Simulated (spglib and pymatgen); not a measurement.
Space group Pc (No. 7); a = 6.965 Å, b = 22.866 Å, c = 6.964 Å, α = γ = 90.00°, β = 118.82°

```tsv
atom	site	symmetry	x	y	z
Ge	2a	1	0.9997	0.0122	0.5022
Ge	2a	1	0.2441	0.7371	0.2441
Ge	2a	1	0.4932	0.5122	0.0011
Ge	2a	1	0.7476	0.2381	0.7496
Ge	2a	1	0.1384	0.1253	0.8907
Ge	2a	1	0.6325	0.6247	0.3878
S	2a	1	0.2837	0.0510	0.1322
S	2a	1	0.1466	0.1021	0.5792
S	2a	1	0.3779	0.2003	0.0303
S	2a	1	0.8762	0.3018	0.0319
S	2a	1	0.7767	0.4485	0.1339
S	2a	1	0.7693	0.0009	0.1402
S	2a	1	0.8296	0.1489	0.9023
S	2a	1	0.3848	0.2457	0.5180
S	2a	1	0.8808	0.7463	0.0167
S	2a	1	0.3098	0.6455	0.3735
S	2a	1	0.6170	0.6042	0.0644
S	2a	1	0.2648	0.4939	0.1369
```

Question: Generate every atomic position in the conventional cell.

Answer: 36 atoms, in fractional coordinates:

```json
[
 {"atom": "Ge", "x": "0.9997", "y": "0.0122", "z": "0.5022"},
 {"atom": "Ge", "x": "0.9997", "y": "0.9878", "z": "0.0022"},
 {"atom": "Ge", "x": "0.2441", "y": "0.2629", "z": "0.7441"},
 {"atom": "Ge", "x": "0.2441", "y": "0.7371", "z": "0.2441"},
 {"atom": "Ge", "x": "0.4932", "y": "0.4878", "z": "0.5011"},
 {"atom": "Ge", "x": "0.4932", "y": "0.5122", "z": "0.0011"},
 {"atom": "Ge", "x": "0.7476", "y": "0.2381", "z": "0.7496"},
 {"atom": "Ge", "x": "0.7476", "y": "0.7619", "z": "0.2496"},
 {"atom": "Ge", "x": "0.1384", "y": "0.1253", "z": "0.8907"},
 {"atom": "Ge", "x": "0.1384", "y": "0.8747", "z": "0.3907"},
 {"atom": "Ge", "x": "0.6325", "y": "0.3753", "z": "0.8878"},
 {"atom": "Ge", "x": "0.6325", "y": "0.6247", "z": "0.3878"},
 {"atom": "S", "x": "0.2837", "y": "0.0510", "z": "0.1322"},
 {"atom": "S", "x": "0.2837", "y": "0.9490", "z": "0.6322"},
 {"atom": "S", "x": "0.1466", "y": "0.1021", "z": "0.5792"},
 {"atom": "S", "x": "0.1466", "y": "0.8979", "z": "0.0792"},
 {"atom": "S", "x": "0.3779", "y": "0.2003", "z": "0.0303"},
 {"atom": "S", "x": "0.3779", "y": "0.7997", "z": "0.5303"},
 {"atom": "S", "x": "0.8762", "y": "0.3018", "z": "0.0319"},
 {"atom": "S", "x": "0.8762", "y": "0.6982", "z": "0.5319"},
 {"atom": "S", "x": "0.7767", "y": "0.4485", "z": "0.1339"},
 {"atom": "S", "x": "0.7767", "y": "0.5515", "z": "0.6339"},
 {"atom": "S", "x": "0.7693", "y": "0.0009", "z": "0.1402"},
 {"atom": "S", "x": "0.7693", "y": "0.9991", "z": "0.6402"},
 {"atom": "S", "x": "0.8296", "y": "0.1489", "z": "0.9023"},
 {"atom": "S", "x": "0.8296", "y": "0.8511", "z": "0.4023"},
 {"atom": "S", "x": "0.3848", "y": "0.2457", "z": "0.5180"},
 {"atom": "S", "x": "0.3848", "y": "0.7543", "z": "0.0180"},
 {"atom": "S", "x": "0.8808", "y": "0.2537", "z": "0.5167"},
 {"atom": "S", "x": "0.8808", "y": "0.7463", "z": "0.0167"},
 {"atom": "S", "x": "0.3098", "y": "0.3545", "z": "0.8735"},
 {"atom": "S", "x": "0.3098", "y": "0.6455", "z": "0.3735"},
 {"atom": "S", "x": "0.6170", "y": "0.3958", "z": "0.5644"},
 {"atom": "S", "x": "0.6170", "y": "0.6042", "z": "0.0644"},
 {"atom": "S", "x": "0.2648", "y": "0.4939", "z": "0.1369"},
 {"atom": "S", "x": "0.2648", "y": "0.5061", "z": "0.6369"}
]
```

The structure is the DFT-relaxed one (GGA, GGA+U or r2SCAN) of Materials Project entry mp-1197287. Worked out with spglib and pymatgen to 0.01 Å.
